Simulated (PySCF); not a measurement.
Gas-phase reaction: 2 vinylsilane → Si₂H₆ + 2 C₂H₃ (vinyl)

Computed with PySCF and rigid-rotor harmonic-oscillator thermochemistry at 1 bar. † marks an energy on the PBE0/def2-TZVP geometry and frequencies; other levels use their own. Open shells (unrestricted): C₂H₃ (vinyl) (multiplicity 2); the rest are closed-shell singlets. B3LYP is the form with VWN-RPA correlation.

B3LYP/def2-TZVP† gives ΔH°(298 K) = 450 kJ.

### Question
What do PBE0/def2-TZVP, LDA/def2-TZVP†, PBE0/def2-SVP† give?

### Answer
PBE0/def2-TZVP: 456 kJ; LDA/def2-TZVP†: 521 kJ; PBE0/def2-SVP†: 461 kJ. For scale, ΔH°(298 K) is 450 kJ at this level, 489 kJ at ωB97M-V/def2-TZVP†, and runs from 436 to 521 kJ over the 13 levels computed.
